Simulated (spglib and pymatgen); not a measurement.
Film: Zn(InTe2)2, I-4 (No. 82), a = b = 6.2093 Å, c = 12.4953 Å, α = β = γ = 90.00°.

Substrate: CaF2, Fm-3m (No. 225), a = b = c = 5.5160 Å, α = β = γ = 90.00°; face (110).

### Question
Find a small coincidence cell for low-index faces of Zn(InTe2)2 on CaF2 (110), and its misfit.

### Answer
One answer among several that fit: lattice matching after Zur and McGill, cells up to 250 Å², about 3 % in length and 1 % in angle, strain as put on the film; geometry alone, chemistry at the interface ignored.

| film face | film meshes | substrate meshes | area (Å²) | side 1 (Å) | side 2 (Å) | angle (°) | strain 1 (%) | strain 2 (%) |
|---|---|---|---|---|---|---|---|---|
| (001) | none | – | – | – | – | – | – | – |
| (100) | none | – | – | – | – | – | – | – |
| (110) | 3 | 8 | 172.1 | 7.80 | 22.06 | 90.0 | +2.2 | +2.4 |
| (101) | 3 | 6 | 129.1 | 7.80 | 16.55 | 90.0 | +2.2 | -2.8 |

CaF2: The structure is the DFT-relaxed one (GGA, GGA+U or r2SCAN) of Materials Project entry mp-2741.

The structure is the DFT-relaxed one (GGA, GGA+U or r2SCAN) of Materials Project entry mp-20832. Worked out with spglib and pymatgen to 0.01 Å.
